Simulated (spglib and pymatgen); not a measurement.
# Tm in R-3m

Space group R-3m, hexagonal axes (No. 166); a = b = 3.526 Å, c = 25.634 Å, α = β = 90.00°, γ = 120.00°

```tsv
atom	site	symmetry	x	y	z
Tm	3a	-3m	0.0000	0.0000	0.0000
Tm	6c	3m	0.0000	0.0000	0.2217
```

Question: List all atoms of the conventional cell.

Answer: 9 atoms, in fractional coordinates:

```json
[
 {"atom": "Tm", "x": "0.0000", "y": "0.0000", "z": "0.0000"},
 {"atom": "Tm", "x": "0.3333", "y": "0.6667", "z": "0.6667"},
 {"atom": "Tm", "x": "0.6667", "y": "0.3333", "z": "0.3333"},
 {"atom": "Tm", "x": "0.0000", "y": "0.0000", "z": "0.2217"},
 {"atom": "Tm", "x": "0.0000", "y": "0.0000", "z": "0.7783"},
 {"atom": "Tm", "x": "0.3333", "y": "0.6667", "z": "0.4450"},
 {"atom": "Tm", "x": "0.3333", "y": "0.6667", "z": "0.8884"},
 {"atom": "Tm", "x": "0.6667", "y": "0.3333", "z": "0.1116"},
 {"atom": "Tm", "x": "0.6667", "y": "0.3333", "z": "0.5550"}
]
```

The structure is the DFT-relaxed one (GGA, GGA+U or r2SCAN) of Materials Project entry mp-1018122. (spglib and pymatgen; tolerance 0.01 Å.)
